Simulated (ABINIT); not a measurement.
ABINIT 10.0.3, DFT, PBE, plane waves, JTH v2.0 PBE PAW: SnP, atoms displaced (from the phase in space group 164, mp-1218948), 4 atoms. Basis and mesh were picked for this test and aren't claimed converged.

- cell = 4.13, 4.13, 6.88 Å; 90, 90, 120°
- distance to the nearest atom = 2.21 to 2.62 Å
- task = md
- ecut = 15 Ha
- pawecutdg = 30 Ha
- nband = 24
- k mesh (ngkpt) = 4×4×2
- shiftk = 0×0×0
- nstep = 100
- occopt = 7
- tsmear = 0.002 Ha
- diemac = 12
- prtwf = 0
- prtden = 0
- paral_kgb = 1
- ranks over k-points and spins (np_spkpt) = 2
- ranks over bands (npband) = 1
- ranks over FFT planes (npfft) = 1
- bands a rank in one block (bandpp) = 24
- ionmov = 12
- ntime = 6
- dtion = 40
- mdtemp = 600×600
- tolrff = 0.02
- nline = 4 (default)
- iscf = 17 (default)
- npulayit = 7 (default)
- diemix = 0.7 (default)
- dielng = 1.07748 (default)
- kptopt = 1 (default)
- k-points after symmetry = 20
- bands = 24
- symmetry operations = 1

One run each.

All on 2 ranks. Base settings, kept where nothing else is said: wfoptalg = 114, densfor_pred = 6 (default), extrapwf = 0 (default), istwfk = set by the k-point (default), rmm_diis = 0 (default). The settings tried:
- densfor_pred = 2
- the base settings
- densfor_pred = 5, extrapwf = 1
- densfor_pred = 1
- densfor_pred = 3
- wfoptalg = 111, istwfk = *1
- densfor_pred = 5
- rmm_diis = 1
- densfor_pred = 0

Q: Name the extremes by SCF iterations (all steps, the first included): fewest, most, and any that don't converge.

A: Fewest SCF iterations (all steps, the first included): the base settings (22); rmm_diis = 1 (22). Most among those that reach the base run's result: densfor_pred = 0 (44); densfor_pred = 3 (42); densfor_pred = 1 (42). All converged.

```json
[
 {"setting": "the base settings", "SCF iterations (all steps, the first included)": "22", "end": "converged"},
 {"setting": "rmm_diis = 1", "SCF iterations (all steps, the first included)": "22", "end": "converged"},
 {"setting": "densfor_pred = 5, extrapwf = 1", "SCF iterations (all steps, the first included)": "27", "end": "converged"},
 {"setting": "densfor_pred = 5", "SCF iterations (all steps, the first included)": "27", "end": "converged"},
 {"setting": "densfor_pred = 2", "SCF iterations (all steps, the first included)": "36", "end": "converged"},
 {"setting": "wfoptalg = 111, istwfk = *1", "SCF iterations (all steps, the first included)": "38", "end": "converged"},
 {"setting": "densfor_pred = 1", "SCF iterations (all steps, the first included)": "42", "end": "converged"},
 {"setting": "densfor_pred = 3", "SCF iterations (all steps, the first included)": "42", "end": "converged"},
 {"setting": "densfor_pred = 0", "SCF iterations (all steps, the first included)": "44", "end": "converged"}
]
```

An iteration's cost differs between solvers, so these counts don't give the time.
